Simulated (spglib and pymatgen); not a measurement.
Dy(Ni₂As)₂ in P4₂/mnm

Space group P4₂/mnm (No. 136); a = 7.195 Å, b = 7.195 Å, c = 3.737 Å, α = 90.00°, β = 90.00°, γ = 90.00°

```json
[
 {"atom": "Dy", "site": "2b", "symmetry": "m.mm", "x": "0.0000", "y": "0.0000", "z": "0.5000"},
 {"atom": "Ni", "site": "8i", "symmetry": "m..", "x": "0.0880", "y": "0.3463", "z": "0.0000"},
 {"atom": "As", "site": "4g", "symmetry": "m.2m", "x": "0.2815", "y": "0.2815", "z": "0.5000"}
]
```

**Question.** Decompose the zone-centre vibrations into irreducible representations and say which are IR or Raman active.

**Answer.** Point group 4/mmm, 14 atoms in the primitive cell, 42 modes. Γ = 3A1g + 3A2g + 3B1g + 3B2g + 3Eg + A1u + 3A2u + 3B1u + B2u + 8Eu. Acoustic: A2u + Eu. IR active: 2A2u + 7Eu. Raman active: 3A1g + 3B1g + 3B2g + 3Eg. Silent: 3A2g + A1u + 3B1u + B2u. (Labels as in phonopy's character tables, standard setting.)

Coordinates from mp-11340 of the Materials Project (computed, not measured). (spglib and pymatgen; tolerance 0.01 Å.)
